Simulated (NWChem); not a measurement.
# CH$_{3}$BF$_{2}$O; SMILES COB(F)F

```xyz
8

B     -0.0332     0.5255     0.0000
F     -0.7263     1.6483     0.0000
F      1.2915     0.6096     0.0000
O     -0.6799    -0.6445     0.0000
C     -0.0187    -1.8876     0.0000
H     -0.3193    -2.4573     0.8920
H     -0.3193    -2.4573    -0.8920
H      1.0756    -1.7717     0.0000
```
Atoms are numbered in this order, from 1.

Geometry: optimised at PBE0/def2-SVP.

 Unshifted, non-relativistic core excitations; the lowest 4 roots alone, so stronger bands may lie above.

Task: List the first B K-edge excitations from PBE0/6-311G** (spherical d), restricted-window TDA (NWChem).

Result: 
| state | energy (eV) | dipole oscillator strength | leading excitation (squared amplitude) |
|---|---|---|---|
| S1 | 186.0 | 0.0790 | 1s of atom 1 or its equivalents → LUMO+1 (0.95) |
| S2 | 187.5 | 0.0002 | 1s of atom 1 or its equivalents → LUMO (0.66) |
| S3 | 188.5 | 0.0016 | 1s of atom 1 or its equivalents → LUMO+2 (0.67) |
| S4 | 189.5 | 0.0011 | 1s of atom 1 or its equivalents → LUMO+3 (0.95) |
